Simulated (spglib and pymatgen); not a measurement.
**CaLaAl4: one structure**

```
CELL_PARAMETERS angstrom
      0.00000     4.04383     4.04383
      4.04383     0.00000     4.04383
      4.04383     4.04383     0.00000
ATOMIC_POSITIONS crystal
  Ca 0.25000 0.25000 0.25000
  La 0.00000 0.00000 0.00000
  Al 0.62505 0.12485 0.62505
  Al 0.62505 0.62505 0.12485
  Al 0.62505 0.62505 0.62505
  Al 0.12485 0.62505 0.62505
```

Q: Compute the reciprocal basis b1, b2, b3 (a_i·b_j = 2π δ_ij).

A: rows in 1/Å:
```
-0.7769   0.7769   0.7769
 0.7769  -0.7769   0.7769
 0.7769   0.7769  -0.7769
```

Zone volume 1.876 Å⁻³.

Q: Reduce the Γ-centred 9×9×9 Monkhorst–Pack mesh by symmetry and time reversal: how many points are left?

A: 35 of 729.

Structure: Materials Project mp-1227048, relaxed with DFT. Analysis: spglib and pymatgen, 0.01 Å.
